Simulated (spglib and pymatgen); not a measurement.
Film: Cu2HgGeS4, I-42m (No. 121), a = b = 5.5065 Å, c = 10.4920 Å, α = β = γ = 90.00°.

Substrate: Si, Fd-3m, origin choice 1 (No. 227), a = b = c = 5.4437 Å, α = β = γ = 90.00°; face (110).

**Question.** Find a small coincidence cell for low-index faces of Cu2HgGeS4 on Si (110), and its misfit.

**Answer.** Several could match; the one computed here: lattice matching after Zur and McGill, cells up to 250 Å², about 3 % in length and 1 % in angle, strain as put on the film; geometry alone, chemistry at the interface ignored.

```
film face  film meshes  substrate meshes  area (Å²)  side 1 (Å)  side 2 (Å)  angle (°)  strain 1 (%)  strain 2 (%)
---------  -----------  ----------------  ---------  ----------  ----------  ---------  ------------  ------------
(001)                5                 7      146.7        5.44       26.94       90.0          -1.1          -2.1
(100)                3                 8      167.6        5.44       30.79       90.0          -1.1          -2.2
(110)             none                 –          –           –           –          –             –             –
(101)                2                 3       62.9        5.44       11.55       90.0          -1.1          -2.5
```

Si: Coordinates from mp-149 of the Materials Project (computed, not measured).

Structure: Materials Project mp-10952, relaxed with DFT. Analysis: spglib and pymatgen, 0.01 Å.
